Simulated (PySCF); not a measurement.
CF3O3S, doublet, geometry from GFN2-xTB. Base run: PBE/cc-pVDZ (PySCF).

The PySCF input:
```python
from pyscf import gto, scf, dft

mol = gto.M(
    atom='''
O     1.33325411   -0.33237078    1.18743051
S     0.96999845   -0.04063179   -0.16149096
O     1.09792580    1.29900405   -0.63653397
O     0.91855510   -1.10694867   -1.10857983
C    -0.98006226    0.04105335    0.16316644
F    -1.17550676    0.98824977    1.03556612
F    -1.33314387   -1.12618378    0.62071607
F    -1.53995844    0.30752422   -0.98224630
''',
    basis='cc-pvdz',
    spin=1,
    verbose=4,
)

mf = dft.UKS(mol)
mf.xc = 'pbe'
mf.kernel()
```

Variants of this job, named by their change:

```
change                                           ΔE vs base (mEh)  fitting functions  dipole (D)
-----------------------------------------------  ----------------  -----------------  ----------
base                                                        0.000                  -        2.25
auxbasis = even-tempered beta=3.0                          -2.713                675        2.25
auxbasis = cc-pvdz-jkfit                                   -0.241                602        2.25
auxbasis = default (with mf = mf.density_fit())            -0.241                602        2.25
auxbasis = cc-pvtz-ri                                     -14.304                689        2.25
auxbasis = cc-pvqz-jkfit                                   -0.107                890        2.25
auxbasis = def2-tzvp-ri                                   -15.291                645        2.25
auxbasis = def2-universal-jfit                             -0.363                394        2.25
auxbasis = autoaux                                         -0.158                929        2.25
auxbasis = cc-pvtz-jkfit                                   -0.143                674        2.25
```

A fitting set is made for a task (jfit for Coulomb, jkfit for Coulomb and exchange, ri for correlation) and for a family of orbital bases.

Open shells are given as the SCF converged; they aren't shown to be the lowest states, and a large step between rows can be another state.
